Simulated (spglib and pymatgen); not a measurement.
**CsMnO4 structure problem**

```yaml
crystal:
  lattice:
    - [9.95472, 0.00000, 0.00000]
    - [0.00000, 5.78906, 0.00000]
    - [0.00000, 0.00000, 7.95345]
  atoms:
    - { symbol: Cs, position: [0.81090, 0.25000, 0.84670] }
    - { symbol: Cs, position: [0.18910, 0.75000, 0.15330] }
    - { symbol: Cs, position: [0.68910, 0.75000, 0.34670] }
    - { symbol: Cs, position: [0.31090, 0.25000, 0.65330] }
    - { symbol: Mn, position: [0.94927, 0.25000, 0.29441] }
    - { symbol: Mn, position: [0.05073, 0.75000, 0.70559] }
    - { symbol: Mn, position: [0.55073, 0.75000, 0.79441] }
    - { symbol: Mn, position: [0.44927, 0.25000, 0.20559] }
    - { symbol: O, position: [0.07931, 0.52433, 0.81761] }
    - { symbol: O, position: [0.92069, 0.47567, 0.18239] }
    - { symbol: O, position: [0.42069, 0.47567, 0.31761] }
    - { symbol: O, position: [0.57931, 0.52433, 0.68239] }
    - { symbol: O, position: [0.57931, 0.97567, 0.68239] }
    - { symbol: O, position: [0.42069, 0.02433, 0.31761] }
    - { symbol: O, position: [0.92069, 0.02433, 0.18239] }
    - { symbol: O, position: [0.07931, 0.97567, 0.81761] }
    - { symbol: O, position: [0.35095, 0.25000, 0.04615] }
    - { symbol: O, position: [0.64905, 0.75000, 0.95385] }
    - { symbol: O, position: [0.14905, 0.75000, 0.54615] }
    - { symbol: O, position: [0.85095, 0.25000, 0.45385] }
    - { symbol: O, position: [0.60341, 0.25000, 0.14753] }
    - { symbol: O, position: [0.39659, 0.75000, 0.85247] }
    - { symbol: O, position: [0.89659, 0.75000, 0.64753] }
    - { symbol: O, position: [0.10341, 0.25000, 0.35247] }
```

### Question
Give the reciprocal lattice vectors (with 2π) and the volume of the Brillouin zone.

### Answer
rows in 1/Å:
```
0.6312  0.0000  0.0000
0.0000  1.0854  0.0000
0.0000  0.0000  0.7900
```

Zone volume 0.5412 Å⁻³.

### Question
Reduce the Γ-centred 3×4×3 Monkhorst–Pack mesh by symmetry and time reversal: how many points are left?

### Answer
12 of 36.

The structure is the DFT-relaxed one (GGA, GGA+U or r2SCAN) of Materials Project entry mp-18994. By spglib and pymatgen, symprec 0.01 Å.
